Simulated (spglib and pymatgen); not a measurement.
Space group Immm (No. 71); a = 4.3185 Å, b = 5.9012 Å, c = 8.9092 Å, α = β = γ = 90.00°

| atom | site | symmetry | x | y | z |
|---|---|---|---|---|---|
| Ca | 4j | mm2 | 0.0000 | 0.5000 | 0.1993 |
| Mg | 2a | mmm | 0.0000 | 0.0000 | 0.0000 |
| Pd | 4h | m2m | 0.0000 | 0.2352 | 0.5000 |

Q: What layers does a cut along (110) meet, and what is the surface unit cell?

A: Surface mesh 5.763 Å × 5.763 Å, angle 101.2°, area 32.57 Å². The stacking repeats (up to a lateral shift) every 3.485 Å. Layers (atoms within 0.1 Å grouped), per mesh:

```json
[
 {"layer": "1", "height (Å)": "0.00", "atoms": "Pd", "gap to next (Å)": "0.82"},
 {"layer": "2", "height (Å)": "0.82", "atoms": "Mg", "gap to next (Å)": "0.82"},
 {"layer": "3", "height (Å)": "1.64", "atoms": "Pd", "gap to next (Å)": "0.92"},
 {"layer": "4", "height (Å)": "2.56", "atoms": "Ca2", "gap to next (Å)": "0.92"}
]
```

Coordinates from mp-1068035 of the Materials Project (computed, not measured). (spglib and pymatgen; tolerance 0.01 Å.)
